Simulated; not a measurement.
The molecule SiF-, multiplicity 3 (lowest of 2S+1 = 1, 3, 5 at CCSD(T)/def2-TZVPP on PBE0 minima; our sources give no spin for the ground state, which may be another).

Constants: fifth-degree fit in 1/R to seven points, most abundant isotopes. In def2 and cc sets the state is the lowest found near the PBE0 minimum, followed along R.

Cores are frozen in the correlated methods. CBS(a, b) extrapolates the correlation energy as X⁻³ and adds the Hartree–Fock energy of set b.

Run with Gaussian orbitals. Each number belongs to the level named beside it.

Problem. What bond length and harmonic frequency does r2SCAN/def2-TZVPP give?

Solution. r_e = 1.701 Å, ω_e = 661 cm⁻¹.

Problem. What bond length and harmonic frequency does B3LYP/def2-TZVPP give?

Solution. r_e = 1.713 Å, ω_e = 640 cm⁻¹.

Problem. What bond length and harmonic frequency does CCSD(T)/CBS(aug-cc-pV(T+d)Z, aug-cc-pV(Q+d)Z) give?

Solution. r_e = 1.684 Å, ω_e = 675 cm⁻¹.
